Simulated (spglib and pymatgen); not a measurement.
**K2PdBrCl3 in Amm2**

Space group Amm2 (No. 38); a = 4.2624 Å, b = 10.3222 Å, c = 10.2686 Å, α = 90.00°, β = 90.00°, γ = 90.00°

```json
[
 {"atom": "K", "site": "4e", "symmetry": "m..", "x": "0.5000", "y": "0.2566", "z": "0.2498"},
 {"atom": "Pd", "site": "2a", "symmetry": "mm2", "x": "0.0000", "y": "0.0000", "z": "0.9979"},
 {"atom": "Br", "site": "2a", "symmetry": "mm2", "x": "0.0000", "y": "0.0000", "z": "0.2367"},
 {"atom": "Cl", "site": "2a", "symmetry": "mm2", "x": "0.0000", "y": "0.0000", "z": "0.7692"},
 {"atom": "Cl", "site": "4d", "symmetry": "m..", "x": "0.0000", "y": "0.2738", "z": "0.4982"}
]
```

Generate every atomic position in the conventional cell.

14 atoms, in fractional coordinates:

```csv
atom,x,y,z
K,0.5000,0.2434,0.7498
K,0.5000,0.2566,0.2498
K,0.5000,0.7434,0.2498
K,0.5000,0.7566,0.7498
Pd,0.0000,0.0000,0.9979
Pd,0.0000,0.5000,0.4979
Br,0.0000,0.0000,0.2367
Br,0.0000,0.5000,0.7367
Cl,0.0000,0.0000,0.7692
Cl,0.0000,0.5000,0.2692
Cl,0.0000,0.2262,0.9982
Cl,0.0000,0.2738,0.4982
Cl,0.0000,0.7262,0.4982
Cl,0.0000,0.7738,0.9982
```

The structure is the DFT-relaxed one (GGA, GGA+U or r2SCAN) of Materials Project entry mp-1223847. Worked out with spglib and pymatgen to 0.01 Å.
